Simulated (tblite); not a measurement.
C₂H₆As (SMILES C[As]C), doublet, at a GFN2-xTB geometry; GFN1-xTB in tblite 0.6.0.

Here is a job for tblite.
```
$ tblite run mol.xyz --method gfn1 --charge 0 --spin 1 --grad --json tblite.json --no-restart

# file mol.xyz
9

C      1.43165747    -0.26662666     0.83562543
As     0.01549836     0.11970649    -0.48591476
C     -1.48306720    -0.13045273     0.77620648
H      1.31454001    -1.27079246     1.24207516
H      2.41716250    -0.19510628     0.38106464
H      1.38575203     0.43815420     1.66535037
H     -1.47667013    -1.14038904     1.18517416
H     -2.43831371     0.03173823     0.28208196
H     -1.40545812     0.56855762     1.60844936
```

Output, abridged:

```
xTB calculator
 | screened Coulomb repulsion
 | Coulomb electrostatics
 |  * isotropic Klopman-Ohno-Mataga-Nishimoto electrostatics
 |  * onsite third-order electrostatics
 | DFT-D3(BJ) dispersion correction

halogen bonding energy    0.0000000000000E+00 Eh
repulsion energy          1.1012405242717E-01 Eh
dispersion energy        -2.4373650733077E-03 Eh
number of electrons       1.9000000000000E+01 e
integral cutoff           3.1748705921966E+01 bohr

------------------------------------------------------------
  cycle        total energy    energy error   density error
------------------------------------------------------------
      1     -9.710440336294  -9.8181270E+00   5.1225512E-01
      2     -9.662431276326   4.8009060E-02   2.8486903E-01
      3     -9.434664029145   2.2776725E-01   3.1218844E-01
      4     -9.757755007686  -3.2309098E-01   3.9353891E-02
      5     -9.765841534301  -8.0865266E-03   7.7359272E-03
      6     -9.765918660256  -7.7125954E-05   6.4672387E-03
      7     -9.766137666276  -2.1900602E-04   1.3546921E-03
      8     -9.766146912110  -9.2458338E-06   1.3363408E-04
      9     -9.766147007429  -9.5318672E-08   9.4325444E-06
------------------------------------------------------------

electronic energy        -9.8738336947827E+00 Eh
total energy             -9.7661470074288E+00 Eh

Post processing:
 | Mayer-Wiberg bond orders

[Info] Tight-binding results written to 'tblite.txt'
[Info] JSON dump of results written to 'tblite.json'
```
